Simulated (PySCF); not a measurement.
## Functionals side by side, with their cost (level): CaSe (Fm-3m, 2 atoms in the cell)

```xyz
2
Lattice="0.0000 2.9453 2.9453 2.9453 0.0000 2.9453 2.9453 2.9453 0.0000" Properties=species:S:1:pos:R:3 pbc="T T T"
Ca     0.0000     0.0000     0.0000
Se     2.9453     2.9453     2.9453
```

Program: PySCF, FFT density fitting with multigrid; each row names its functional.

Base settings: cell.basis = gth-dzvp-molopt-sr; cell.pseudo = gth-pbe; cell.ke_cutoff = 110 Ha; make_kpts mesh = 3 3 3; mf.xc = PBE; cell.precision = 1e-06; solver class = KRKS; density fitting = multigrid_numint; mf.conv_tol = 1e-07 Ha; mf.max_cycle = 50.

Differences are taken from PBE0, a reference of convenience: it is no measurement, and no ranking of the functionals follows.

Core times come from one kind of shared machine and are given to one figure; runs under 30 s give none.

The starting cell comes from a database of computed structures (which also holds hypothetical and non-ambient phases and stackings), without a prior relaxation at this level. Its lattice was rescaled by a random factor within 2.5 % of one. Values carry the incompleteness of an atom-centred basis.

```tsv
level	gap on the mesh less reference (eV)	core time / reference (rough)
LDA	-2.031	–
PBESOL	-1.963	–
RPBE	-1.750	–
REVPBE	-1.777	–
BLYP	-1.810	–
PBE	-1.862	–
R2SCAN	-1.364	0.6
PBE0	0.000	1
```
